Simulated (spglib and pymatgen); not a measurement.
```yaml
crystal:
  lattice:
    - [8.03037, 0.00000, 0.00000]
    - [-4.01518, 6.95450, 0.00000]
    - [0.00000, 0.00000, 4.22044]
  atoms:
    - { symbol: Ce, position: [0.50000, 0.00000, 0.00000] }
    - { symbol: Ce, position: [0.50000, 0.50000, 0.00000] }
    - { symbol: Ce, position: [0.00000, 0.50000, 0.00000] }
    - { symbol: Ce, position: [0.00000, 0.00000, 0.00000] }
    - { symbol: Co, position: [0.66667, 0.33333, 0.50000] }
    - { symbol: Co, position: [0.33333, 0.66667, 0.50000] }
    - { symbol: Si, position: [0.65832, 0.82916, 0.50000] }
    - { symbol: Si, position: [0.34168, 0.17084, 0.50000] }
    - { symbol: Si, position: [0.82916, 0.65832, 0.50000] }
    - { symbol: Si, position: [0.17084, 0.34168, 0.50000] }
    - { symbol: Si, position: [0.17084, 0.82916, 0.50000] }
    - { symbol: Si, position: [0.82916, 0.17084, 0.50000] }
```

Problem. Give the reciprocal lattice vectors (with 2π) and the volume of the Brillouin zone.

Solution. rows in 1/Å:
```
0.7824  0.4517  0.0000
0.0000  0.9035  0.0000
0.0000  0.0000  1.4888
```

Zone volume 1.052 Å⁻³.

Problem. Reduce the Γ-centred 6×6×8 Monkhorst–Pack mesh by symmetry and time reversal: how many points are left?

Solution. 35 of 288.

Coordinates from mp-20355 of the Materials Project (computed, not measured). Worked out with spglib and pymatgen to 0.01 Å.
